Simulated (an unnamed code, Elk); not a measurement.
## How far do independent atoms describe TiSeO?

Structure refinements treat a crystal as free atoms side by side. For a made-up structure of TiSeO (cell and positions from a r2SCAN relaxation) the runs below show what the calculated density changes in F(hkl).

Program: Elk 11.2.3 (patched build). Level of theory: DFT, PBE, all-electron APW+lo, Dirac cores, scalar-relativistic bands, static density, no spin. Results are calculated unless marked as measured.

The structure was built from a prototype and need not be the compound's stable phase.

## Step 1: The starting structure

Symmetry: P3m1, No. 156, trigonal system. Conventional cell: a = 3.234 Å, b = 3.234 Å, c = 5.684 Å, α = 90.00°, β = 90.00°, γ = 120.00°. Nearest to Se lie 3 Ti at 2.55 Å. Nearest to Ti lie 3 O at 1.99 Å and 3 Se at 2.55 Å. Nearest to O lie 3 Ti at 1.99 Å. Farther neighbours and most contacts between anions are not listed.

## Step 2: Ground state and structure factors

An all-electron density is needed, since X-rays see the cores too. Task 0 finds the density and task 195 Fourier-transforms it; tshift is off so that phases refer to the origin typed.

elk.in reads:

```
tasks
  0
  195

xctype
  20

spinpol
  .false.

rgkmax
  7.0

gmaxvr
  14.0

lmaxo
  7

lmaxapw
  8

swidth
  0.002

tshift
  .false.

ramdisk
  .false.

hmaxvr
  5.5

maxscl
  120

epspot
  1e-06

sppath
  './'

avec
  6.11068766574 0.00000000000 -0.00000000000
  -3.05534383287 5.29201075313 0.00000000000
  -0.00000000000 -0.00000000000 10.74111727872

atoms
  3
  'Se.in'
  1
  -0.0000000000 0.0000000000 0.7584374639   0.000000 0.000000 0.000000
  'Ti.in'
  1
  0.3333333333 0.6666666667 0.0644256037   0.000000 0.000000 0.000000
  'O.in'
  1
  0.6666666667 0.3333333333 0.1879369324   0.000000 0.000000 0.000000

ngridk
  8 8 4
```

On the command line:

```bash
> OMP_NUM_THREADS=4 elk
```

Numbers of over 12 decimals in the logs are rounded to 6 here.

What it wrote:

```text
┌─────────────────────────┐
│ Elk code version 11.2.3 │
└─────────────────────────┘

All units are atomic (Hartree, Bohr, etc.)

┌─────────────────────────────────────────────────┐
│ Ground-state run starting from atomic densities │
└─────────────────────────────────────────────────┘

Lattice vectors :
   6.110687666       0.000000000      -0.000000000
  -3.055343833       5.292010753       0.000000000
  -0.000000000      -0.000000000       10.74111728

Reciprocal lattice vectors :
   1.028228843      0.5936481992       0.000000000
   0.000000000       1.187296398       0.000000000
   0.000000000       0.000000000      0.5849657111

Unit cell volume      :    347.3443691
Brillouin zone volume :   0.7141333947

Muffin-tin inner radius fraction :   0.1000000000E-01

Nuclei treated as point charges

Species : 1 (Se)
 parameters loaded from : Se.in
 name : selenium
 nuclear charge    :   -34.00000000
 electronic charge :    34.00000000
 atomic mass :    143935.2749
 muffin-tin radius :    2.400000000
 number of radial points in muffin-tin :    993
 inner part over the whole radius :   0.9976188588E-02
 number on inner part of muffin-tin    :    703
 approximate nuclear radius :   0.7785908700E-04
 number of mesh points to nuclear radius :    342
 atomic positions (lattice), magnetic fields (Cartesian) :
  1 :   0.00000000  0.00000000  0.75843746    0.00000000  0.00000000  0.00000000

Species : 2 (Ti)
 parameters loaded from : Ti.in
 name : titanium
 nuclear charge    :   -22.00000000
 electronic charge :    22.00000000
 atomic mass :    87256.20317
 muffin-tin radius :    2.125254511
 number of radial points in muffin-tin :    993
 inner part over the whole radius :   0.9880368529E-02
 number on inner part of muffin-tin    :    696
 approximate nuclear radius :   0.6805665174E-04
 number of mesh points to nuclear radius :    327
 atomic positions (lattice), magnetic fields (Cartesian) :
  1 :   0.33333333  0.66666667  0.06442560    0.00000000  0.00000000  0.00000000

Species : 3 (O)
 parameters loaded from : O.in
 name : oxygen
 nuclear charge    :   -8.000000000
 electronic charge :    8.000000000
 atomic mass :    29165.12205
 muffin-tin radius :    1.593940883
 number of radial points in muffin-tin :    593
 inner part over the whole radius :   0.9845295265E-02
 number on inner part of muffin-tin    :    406
 approximate nuclear radius :   0.5115538663E-04
 number of mesh points to nuclear radius :    174
 atomic positions (lattice), magnetic fields (Cartesian) :
  1 :   0.66666667  0.33333333  0.18793693    0.00000000  0.00000000  0.00000000

Total number of atoms per unit cell :    3
Total muffin-tin volume :    115.0777677
 ratio of muffin-tin to unit cell volume :   0.3313074226

Spin treatment :
 spin-unpolarised

Number of Bravais lattice symmetries :   24
Number of crystal symmetries         :    6
Crystal has no inversion symmetry
Complex Hermitian eigensolver will be used

k-point grid :      8     8     4
k-point offset :    0.000000000       0.000000000       0.000000000
k-point set is reduced with full crystal symmetry group
Total number of k-points :       60

Muffin-tin radius times maximum |G+k| :    7.000000000
 using average radius
Maximum |G+k| for APW functions       :    3.431823736
Maximum (1/2)|G+k|²                   :    5.888707078
Maximum |G| for potential and density :    14.00000000
Constant for pseudocharge density :    8
 order of it for each species :   15  15  15
 order of it for pair densities of each species (exact exchange by exxq0 0: 16) :   14  11   4
Radial integration step length :    1

G-vector grid sizes :     28    28    48
Number of G-vectors :    16145

Maximum angular momentum used for
 APW functions            :    8
 outer part of muffin-tin :    7
 inner part of muffin-tin :    2

Total nuclear charge    :   -64.00000000
Total core charge       :    30.00000000
Total valence charge    :    34.00000000
Total excess charge     :    0.000000000
Total electronic charge :    64.00000000

[...]
exchange                    :     -136.00913179976
 correlation                 :     -2.905337
 electron entropic           :    -0.17002082651120E-03
 total energy                :     -3360.0586286947

Density of states at Fermi energy :    9.367219106
 (states/Hartree/unit cell)

Estimated indirect band gap :   0.9133227028E-02
 from k-point 1 to k-point 36
Estimated direct band gap   :   0.2082932008E-01
 at k-point 1

Charges :
 core                        :    30.00000000
 valence                     :    34.00000000
 interstitial                :    4.414496908
 muffin-tins (core leakage)
  species : 1 (Se)
   atom 1                    :    32.57072831     (  0.5873456268E-04)
  species : 2 (Ti)
   atom 1                    :    19.29114762     ( -0.2004655286E-06)
  species : 3 (O)
   atom 1                    :    7.723627167     ( -0.1545283563E-06)
 total in muffin-tins        :    59.58550309
 total calculated charge     :    64.00005545
 total charge                :    64.00000000
 error                       :   0.5544923512E-04

RMS change in Kohn-Sham potential (target) :   0.9424684912     (  0.1000000000E-05)
Absolute change in total energy (target)   :   0.5577806580E-01 (  0.1000000000E-03)

[... loops 3 to 16 left out ...]

┌──────────────────┐
│ Loop number : 17 │
└──────────────────┘

Energies :
 Fermi                       :     0.229597
 sum of occupied eigenvalues :     -1944.5787491827
 electron kinetic            :      3425.5451630781
 core electron kinetic       :      3131.4478954009
 Coulomb                     :     -6646.1846526608
 Coulomb potential           :     -5189.8412262365
 nuclear-nuclear             :     -406.87207173890
 electron-nuclear            :     -7298.1637140800
 Hartree                     :      1058.8511331581
 Madelung                    :     -4051.2640395425
 xc potential                :     -180.28268602431
 exchange                    :     -135.89118827116
 correlation                 :     -2.908073
 electron entropic           :    -0.27357671980716E-03
 total energy                :     -3359.4390243460

Density of states at Fermi energy :    17.02602235
 (states/Hartree/unit cell)

Estimated indirect band gap :   0.5693890166E-02
 from k-point 1 to k-point 44
Estimated direct band gap   :   0.2109590131E-01
 at k-point 1

Charges :
 core                        :    30.00000000
 valence                     :    34.00000000
 interstitial                :    4.542962066
 muffin-tins (core leakage)
  species : 1 (Se)
[...]
species : 2 (Ti)
[...]
species : 3 (O)
[...]
total in muffin-tins        :    59.45703793
 total calculated charge     :    64.00002977
 total charge                :    64.00000000
 error                       :   0.2976526696E-04

RMS change in Kohn-Sham potential (target) :   0.5208413638E-06 (  0.1000000000E-05)
Absolute change in total energy (target)   :   0.1399930670E-04 (  0.1000000000E-03)

Convergence targets achieved

┌──────────────────┐
│ Loop number : 18 │
└──────────────────┘

Energies :
 Fermi                       :     0.229597
 sum of occupied eigenvalues :     -1944.5787414648
 electron kinetic            :      3425.5451695663
 core electron kinetic       :      3131.4478989255
 Coulomb                     :     -6646.1846518436
 Coulomb potential           :     -5189.8412277238
 nuclear-nuclear             :     -406.87207173890
 electron-nuclear            :     -7298.1637104396
 Hartree                     :      1058.8511303350
 Madelung                    :     -4051.2640379817
 xc potential                :     -180.28268330727
 exchange                    :     -135.89118814112
 correlation                 :     -2.908073
 electron entropic           :    -0.27357807385556E-03
 total energy                :     -3359.4390169149

Density of states at Fermi energy :    17.02612055
 (states/Hartree/unit cell)

Estimated indirect band gap :   0.5693844106E-02
 from k-point 1 to k-point 44
Estimated direct band gap   :   0.2109586870E-01
 at k-point 1

Charges :
 core                        :    30.00000000
 valence                     :    34.00000000
 interstitial                :    4.542961926
 muffin-tins (core leakage)
  species : 1 (Se)
   atom 1                    :    32.55628908     (  0.5849111635E-04)
  species : 2 (Ti)
   atom 1                    :    19.77090703     ( -0.2008347781E-06)
  species : 3 (O)
   atom 1                    :    7.129841964     ( -0.1510623333E-06)
 total in muffin-tins        :    59.45703807
 total calculated charge     :    64.00002977
 total charge                :    64.00000000
 error                       :   0.2976565395E-04

┌──────────────────────────────┐
│ Self-consistent loop stopped │
└──────────────────────────────┘

Wrote STATE.OUT
```

Wall time 21 s (4 threads of Intel Xeon Platinum 8375C at 2.90GHz (Ice Lake), shared host); peak memory 0.16 GiB; 68 s of CPU time.

SFACRHO.OUT:

```text

h k l indices transformed by vhmat matrix:
   1.000000000       0.000000000       0.000000000    
   0.000000000       1.000000000       0.000000000    
   0.000000000       0.000000000       1.000000000    

      h      k      l  multipl.   |H|            Re(F)            Im(F)           |F|

      0      0      0      1   0.0000000       64.000000      0.55630279E-16   64.000000    
      0      0      1      1  0.58496571       22.987096      -17.245461       28.736954    
      0      0     -1      1  0.58496571       22.987096       17.245461       28.736954    
      0      0     -2      1   1.1699314      -20.732196      -13.371036       24.669993    
      0      0      2      1   1.1699314      -20.732196       13.371036       24.669993    
     -1      0      0      3   1.1872964       16.554757      -8.9690991       18.828296    
      0     -1      0      3   1.1872964       16.554757       8.9690991       18.828296    
     -1      0     -1      3   1.3235776      -7.6764464       22.095707       23.391197    
      1     -1      1      3   1.3235776      -6.3536938      -43.681466       44.141136    
     -1      1      1      3   1.3235776      -7.6764464      -22.095707       23.391197    
      0     -1     -1      3   1.3235776      -6.3536938       43.681466       44.141136    
      1      0     -2      3   1.6668570      -21.958184       21.305412       30.595464    
     -1      0      2      3   1.6668570      -21.958184      -21.305412       30.595464    
     -1      0     -2      3   1.6668570      -34.021377      -2.0097050       34.080684    
      0     -1      2      3   1.6668570      -34.021377       2.0097050       34.080684    
      0      0     -3      1   1.7548971      -3.4544648      -35.394599       35.562775    
      0      0      3      1   1.7548971      -3.4544648       35.394599       35.562775    
      1      1      0      6   2.0564577       39.815422      0.15476587E-13   39.815422
```

Elk indexes on the primitive cell of elk.in and gives |H| = 4π sin θ/λ in inverse bohr. Below, one row stands for each form hkl of the conventional cell (m members, Friedel mates merged), F is for one primitive cell and the density is static (no thermal factor). Free-atom factors are Waasmaier and Kirfel's, and R is Σm||F|−|F'||/Σm|F|.

| hkl | m | sin θ/λ (Å⁻¹) | abs F, DFT | neutral atoms | diff. | abs of complex diff. |
| --- | --- | --- | --- | --- | --- | --- |
| 001 | 2 | 0.088 | 28.737 | 28.559 | +0.178 | 0.227 |
| 002 | 2 | 0.176 | 24.670 | 24.546 | +0.124 | 0.203 |
| 100 | 6 | 0.178 | 18.828 | 18.957 | -0.129 | 0.318 |
| 101 | 6 | 0.199 | 23.391 | 23.210 | +0.181 | 0.442 |
| 011 | 6 | 0.199 | 44.141 | 44.088 | +0.053 | 0.290 |
| 012 | 6 | 0.251 | 30.595 | 30.548 | +0.047 | 0.061 |
| 102 | 6 | 0.251 | 34.081 | 34.415 | -0.335 | 0.335 |
| 003 | 2 | 0.264 | 35.563 | 35.832 | -0.269 | 0.413 |
| 110 | 6 | 0.309 | 39.815 | 39.929 | -0.114 | 0.114 |
| 013 | 6 | 0.319 | 12.790 | 12.790 | +0.000 | 0.151 |
| 103 | 6 | 0.319 | 28.582 | 28.768 | -0.185 | 0.200 |
| 111 | 12 | 0.322 | 19.944 | 20.047 | -0.102 | 0.103 |
| 004 | 2 | 0.352 | 24.128 | 24.420 | -0.292 | 0.299 |
| 112 | 12 | 0.356 | 17.977 | 17.984 | -0.007 | 0.093 |
| 200 | 6 | 0.357 | 15.693 | 15.720 | -0.027 | 0.039 |
| 021 | 6 | 0.368 | 17.925 | 17.972 | -0.047 | 0.138 |
| 201 | 6 | 0.368 | 33.173 | 33.296 | -0.122 | 0.130 |
| 104 | 6 | 0.395 | 8.126 | 8.135 | -0.009 | 0.078 |

## Step 3: The highest occupied states alone

An energy window below the Fermi level keeps the highest occupied states, to see at which angles they scatter; shallow core shells can lie inside it and anion s states outside. No new self-consistency is needed.

elk.in: that of step 2 with these lines changed.

```diff
@@ -1,3 +1,2 @@
 tasks
-  0
   195
@@ -40,2 +39,5 @@
 
+wsfac
+  -0.321640 0.529600
+
 sppath
```

On the command line:

```bash
> OMP_NUM_THREADS=4 elk
```

What it wrote:

```text
┌─────────────────────────────────┐
│ Elk code version 11.2.3 started │
└─────────────────────────────────┘

Info(readinput): the functional depends on the density's gradient
 muffin-tin radial points multiplied by    2.00000
 (not where nrmtscf is given)

┌────────────────────┐
│ Current task : 195 │
└────────────────────┘
Info(checkmt): changed muffin-tin radius of species 2 (Ti) from   2.4000 to   2.1253
Info(checkmt): changed muffin-tin radius of species 3 (O) from   1.8000 to   1.5939

Info(sfacrho): density structure factors written to SFACRHO.OUT

 Energy window :  -0.3216400000      0.5296000000

┌──────────────────┐
│ Elk code stopped │
└──────────────────┘
```

Elapsed: 3.6 s, on 4 threads; peak memory 0.16 GiB; 5 s of CPU time.

States within 15 eV below the Fermi level hold 14.00 electrons; any levels below the window count with the cores. Their amplitudes can exceed the total, where window and core parts have opposite phase:

| hkl | sin θ/λ (Å⁻¹) | abs F, window | abs F, all |
| --- | --- | --- | --- |
| 001 | 0.088 | 4.006 | 28.737 |
| 002 | 0.176 | 4.038 | 24.670 |
| 100 | 0.178 | 1.730 | 18.828 |
| 101 | 0.199 | 3.206 | 23.391 |
| 011 | 0.199 | 3.779 | 44.141 |
| 012 | 0.251 | 2.662 | 30.595 |
| 102 | 0.251 | 1.266 | 34.081 |
| 003 | 0.264 | 1.746 | 35.563 |
| 110 | 0.309 | 1.733 | 39.815 |
| 013 | 0.319 | 1.867 | 12.790 |

(Continued in part 2 of 2.)

[Logs are printed without paths, hosts, clocks, repeated set-up lines and the standing remarks that a program may print on its own settings, such as how far it seeks lower states.]

[Hosts, paths, dates, database ids (printed as entryN), source tags and the programs' standing remarks are cut or masked in the printed files.]
